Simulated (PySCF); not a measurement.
Ge₂H₅, SMILES [GeH3][GeH2], multiplicity 2. Geometry optimised at PBE0-D3(BJ)/def2-TZVP. The isomer is the one that the SMILES or the coordinates give; other isomers of the formula were not compared.

The numbers are results of PBE0-D3(BJ)/def2-TZVP (PySCF), not measurements.

Harmonic wavenumbers (cm⁻¹): 101, 263, 365, 385, 542, 564, 779, 854, 878, 879, 2100, 2125, 2126, 2154, 2162. Rotational constants (GHz): 49.01, 2.176, 2.154; symmetry number 1.

Problem. Work out the zero-point energy and the ideal-gas rigid-rotor harmonic-oscillator thermochemistry at 298.15 K and 1 atm.

Solution. ZPE = ½ Σ hcν = ½ × 16276 cm⁻¹ = 97.35 kJ/mol. H − E(el) = 113.87 kJ/mol. Entropy in J/(mol K): translation 171.26, rotation 103.56, vibration 37.52, spin 5.76, total 318.10. G − E(el) = 19.03 kJ/mol. Cp = 80.75 J/(mol K). Modes under 150 cm⁻¹ make the vibrational entropy uncertain.
